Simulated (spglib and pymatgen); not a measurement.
A powder of Y$_{12}$(OsC$_{3}$)$_{5}$ is hexagonal.

Simulated powder pattern, Mo Kα, λ = 0.71073 Å (kinematic, ideal powder, no thermal factors, no anomalous dispersion; the 18 strongest lines at most, above 1 %, up to 2θ = 45°):

```csv
2θ (°),I/Imax (%)
7.60,20
9.16,39
11.63,9.9
14.15,100
15.46,35
15.87,57
16.11,48
17.25,39
17.81,16
20.21,13
21.78,13
22.69,43
25.93,10
25.95,13
26.99,18
30.21,15
31.22,11
36.41,10
```

**Question.** What lattice and cell parameters give these lines?

**Answer.** Centring P, a = b = 10.719 Å, c = 5.072 Å, α = β = 90.00°, γ = 120.00°. Lines: 7.60° (1 1 -2 0), 9.16° (1 0 -1 1), 11.63° (2 1 -3 0), 14.15° (2 1 -3 1), 15.46° (3 0 -3 1), 15.87° (3 1 -4 0), 16.11° (0002), 17.25° (2 2 -4 1), 17.81° (3 1 -4 1), 20.21° (4 1 -5 0), 21.78° (4 1 -5 1), 22.69° (3 1 -4 2), 25.93° (5 1 -6 1), 25.95° (4 1 -5 2), 26.99° (2 1 -3 3), 30.21° (6 1 -7 1), 31.22° (6 0 -6 2), 36.41° (3 1 -4 4). The structure behind the pattern has space group P-62m (No. 189); the lines alone need not fix it.

Coordinates from mp-1207812 of the Materials Project (computed, not measured). By spglib and pymatgen, symprec 0.01 Å.
